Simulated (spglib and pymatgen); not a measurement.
## La$_{5}$Bi$_{3}$Br: one structure

This cell was written in a non-standard basis with a shifted origin.

```
La5Bi3Br
1.0
    4.91603     8.51481    -6.85907
    0.00000     0.00000    -6.85907
   -4.91603     8.51481     0.00000
Bi Br La
6 2 10
Cartesian
  0.48030   6.78273  -4.28445
  1.21013  12.03790 -11.14352
 -1.82395   6.78273  -7.71398
 -2.55378  12.03790  -7.71398
  2.36225  10.04237  -7.71398
 -3.70590  10.04237  -4.28445
 -0.67182  15.29754  -9.42875
 -0.67182  15.29754  -5.99922
 -0.67182   9.62088  -5.99915
 -2.90124   6.78273  -4.28445
 -0.67182   3.94440  -5.99915
  1.55759   6.78273  -7.71398
 -0.67182   3.94440  -2.56961
 -0.67182   9.62088  -9.42868
  0.67148  12.97087  -7.71398
 -2.01513  12.97087  -4.28445
 -4.24455   9.10940  -0.85491
  2.90090   9.10940 -11.14352
```

### Question
Determine the space group and list the independent atoms.

### Answer
Hexagonal, point group 6/mmm, Pearson symbol hP18; the primitive cell holds 18 atoms. Sites, in one of the equivalent choices of origin:

Space group P6₃/mcm (No. 193); a = b = 9.832 Å, c = 6.859 Å, α = β = 90.00°, γ = 120.00°

| atom | site | symmetry | x | y | z |
|---|---|---|---|---|---|
| La | 6g | m2m | 0.2732 | 0.2732 | 0.7500 |
| La | 4d | 3.2 | 0.3333 | 0.6667 | 0.0000 |
| Bi | 6g | m2m | 0.3828 | 0.3828 | 0.2500 |
| Br | 2b | -3.m | 0.0000 | 0.0000 | 0.0000 |

The structure is the DFT-relaxed one (GGA, GGA+U or r2SCAN) of Materials Project entry mp-30212. By spglib and pymatgen, symprec 0.01 Å.
